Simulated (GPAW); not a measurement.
# Work function of N/Al(111) at several levels, part 2 of 2

Wanted: work functions and dipole of N/Al(111), with the cost of each level.

GPAW 26.7.0; GPAW, PAW setups; slab in vacuum, relaxation (the session's first sound run).

So far, upper work function (eV): step 2 (relaxation, PBE, GPAW) 5.96; step 6 (self-consistent run: xc = "vdW-DF2", GPAW, PAW setups, GPAW) 6.37; step 7 (OptPBE vdW: xc = "optPBE-vdW", GPAW, PAW setups, GPAW) 6.18; step 8 (self-consistent run: xc = "revPBE") 5.84; step 9 (real-space grid: mode = "fd", PBE, GPAW) 5.96.

### 10. Atomic orbitals: mode = "lcao"

Atom-centred orbitals end a few angstrom from the surface, which tests how much the density's tail matters.

run.py

```python
import json
import numpy as np
from ase import Atoms
from gpaw import GPAW

slab = Atoms(
    ['Al', 'Al', 'Al', 'Al', 'N'],
    positions=[
        [0.00000, 0.00000, 7.00000],
        [1.43189, 0.82670, 9.33827],
        [2.86378, 1.65341, 11.65875],
        [-0.00000, 0.00000, 14.59893],
        [1.43189, 0.82670, 14.92889]],
    cell=[[2.86378, 0.0, 0.0], [1.43189, 2.48011, 0.0], [0.0, 0.0, 22.09977]],
    pbc=[True, True, False])

slab.calc = GPAW(mode='lcao', basis='dzp', h=0.18, xc='PBE', kpts={'size': (13, 13, 1), 'gamma': True},
                 occupations={'name': 'fermi-dirac', 'width': 0.1}, nbands='120%',
                 convergence={'density': 1e-05}, maxiter=200,
                 poissonsolver={'dipolelayer': 'xy'},
                 symmetry={'tolerance': 1e-3}, txt='slab.txt')
result = {}
energy = slab.get_potential_energy()
fermi = slab.calc.get_fermi_level()
v = slab.calc.get_electrostatic_potential().mean((0, 1)) - fermi
n = slab.calc.get_pseudo_density().mean((0, 1))
L = slab.cell[2, 2]
z = np.arange(len(v)) * L / len(v)
low, high = slab.positions[:, 2].min(), slab.positions[:, 2].max()
below, above = np.interp([low - 4.8, high + 4.8], z, v)
slopes = [np.interp(x, z, np.gradient(v, z)) for x in (low - 4.8, high + 4.8)]
eps = np.array([[slab.calc.get_eigenvalues(k, s) for k in range(len(slab.calc.get_ibz_k_points()))]
                for s in range(slab.calc.get_number_of_spins())]) - fermi
top, bottom = eps[eps < 0].max(), eps[eps > 0].min()
dipole = slab.get_dipole_moment()[2]
print(f'energy {energy:.4f} eV, Fermi level {fermi:.4f} eV, dipole {dipole:.5f} e A')
print(f'potential 4.8 A off the faces, from the Fermi level: lower {below:.4f} eV, upper {above:.4f} eV')
print(f'slope of the potential there: lower {slopes[0]:.5f}, upper {slopes[1]:.5f} eV/A')
print(f'nearest levels on the mesh: {top:.4f} and {bottom:.4f} eV')
print('magnetic moment', round(slab.get_magnetic_moment(), 3))
result.update(energy=energy, fermi=fermi, dipole=dipole, below=below, above=above, slopes=slopes, edges=[top, bottom],
              z=z.tolist(), v=v.tolist(), n=n.tolist(), positions=slab.positions.tolist(),
              forces=slab.get_forces(apply_constraint=False).tolist(), moments=slab.get_magnetic_moments().tolist())
json.dump(result, open('result.json', 'w'))
```

On the command line:

```
> OMP_NUM_THREADS=1 OPENBLAS_NUM_THREADS=1 python run.py
```

Log:

```text
energy -22.0149 eV, Fermi level -4.9698 eV, dipole -0.08137 e A
potential 4.8 A off the faces, from the Fermi level: lower 3.9333 eV, upper 6.0063 eV
slope of the potential there: lower 0.00000, upper 0.00000 eV/A
nearest levels on the mesh: -0.0130 and 0.0019 eV
magnetic moment 0.0
```

It took 4.6 min on 1 thread of Arm Neoverse V2, shared host; peak memory 0.23 GiB.

This step gave:

| Property | Result |
| --- | --- |
| dipole along the normal | -0.08137 e·Å |
| levels nearest the Fermi level on the mesh | -0.01302, 0.001910 eV from the Fermi level |
| upper work function | 6.006 eV |
| lower work function | 3.933 eV |

The upper face's work function is 6.006 eV, against 5.963 eV in the first plane-wave PBE run at this geometry.

### 11. The ladder

Times are for 1 thread of Arm Neoverse V2, shared host. The series side by side:

```csv
no.,run,upper work function (eV),lower work function (eV),time,memory (GiB)
1,pw,5.963,3.975,44 s,0.2
2,RPBE,5.826,3.900,39 s,0.2
3,LDA,6.292,4.139,39 s,0.2
4,vdW DF2,6.369,4.116,4.5 min,0.35
5,optPBE vdW,6.177,4.081,54 s,0.35
6,revPBE,5.837,3.902,41 s,0.2
7,fd,5.962,3.972,68 s,0.31
8,lcao,6.006,3.933,4.6 min,0.23
```

### 12. Side by side

Results and costs are gathered.

This step: comparison of work functions, dipole and cost (GPAW 26.7.0).

Ladder, by row:

```csv
step,code,"work function, upper (eV)","work function, lower (eV)",dipole (e Å),wall time (s),peak memory (GiB),threads
pw,GPAW,5.963,3.975,-0.07838,44.46,0.2,1
RPBE,GPAW,5.826,3.9,-0.07594,39.46,0.2,1
LDA,GPAW,6.292,4.139,-0.08483,38.56,0.2,1
vdW-DF2,GPAW,6.369,4.116,-0.08875,270.1,0.35,1
optPBE-vdW,GPAW,6.177,4.081,-0.08262,53.72,0.35,1
revPBE,GPAW,5.837,3.902,-0.07627,41.17,0.2,1
fd,GPAW,5.962,3.972,-0.07808,68.05,0.31,1
lcao,GPAW,6.006,3.933,-0.08137,278.5,0.23,1
```

### 13. A changed run

One more run, with changed settings.

This step: GPAW, PAW setups; slab in vacuum (GPAW 26.7.0).

Changes to run.py since step 10:

```diff
@@ -3,3 +3,3 @@
 from ase import Atoms
-from gpaw import GPAW
+from gpaw import GPAW, PW
 
@@ -16,5 +16,5 @@
 
-slab.calc = GPAW(mode='lcao', basis='dzp', h=0.18, xc='PBE', kpts={'size': (13, 13, 1), 'gamma': True},
-                 occupations={'name': 'fermi-dirac', 'width': 0.1}, nbands='120%',
-                 convergence={'density': 1e-05}, maxiter=200,
+slab.calc = GPAW(mode=PW(500), xc='PBE', kpts={'size': (13, 13, 1), 'gamma': True},
+                 occupations={'name': 'fermi-dirac', 'width': 0.1}, nbands='100%',
+                 convergence={'density': 1e-05}, maxiter=75,
                  poissonsolver={'dipolelayer': 'xy'},
```

Log:

```text
energy -22.6347 eV, Fermi level 0.6446 eV, dipole -0.07780 e A
potential 4.8 A off the faces, from the Fermi level: lower 3.7797 eV, upper 5.7531 eV
slope of the potential there: lower -0.00187, upper -0.00015 eV/A
nearest levels on the mesh: -0.0145 and 0.1105 eV
magnetic moment 0.0
```

The job ended after 42 s (1 thread; peak memory 0.19 GiB).

The run finished. A setting was moved off its sound value on purpose, so it serves as a test and not as the result.

The fault put into the input: too few bands (nbands = "100 % of the filled bands").

Side by side:

```csv
quantity,this run,sound run,difference
dipole along the normal (e·Å),-0.077801,-0.078383,5.8e-4
upper work function (eV),5.7531,5.9633,-0.210
lower work function (eV),3.7797,3.9752,-0.195
```

One result that differs is the lower work function, 3.78 eV against 3.98 eV.

### 14. What came out

* work function, upper and lower face: 5.963 and 3.975 eV
* dipole along the normal: -0.0784 e Å

With plane waves and PBE the work function is 5.96 eV on the upper face and 3.98 eV on the lower. The two faces differ by 2.0 eV, the step that the slab's dipole makes (e p/(ε0 A) gives 2.0 eV), so the dipole layer is needed. Over the sound runs of the table the upper face's work function spans 5.826 (RPBE) to 6.369 eV (vdW-DF2). The cell of 7.10 Å² holds one N, started on one chosen site; other sites and coverages weren't tried. The in-plane lattice was kept as typed, which isn't the functional's own and leaves some strain; spin-orbit coupling and temperature are left out.

[Logs are printed without paths, hosts, clocks, repeated set-up lines and the standing remarks that a program may print on its own settings, such as how far it seeks lower states.]

[Hosts, paths, dates, database ids (printed as entryN), source tags and the programs' standing remarks are cut or masked in the printed files.]
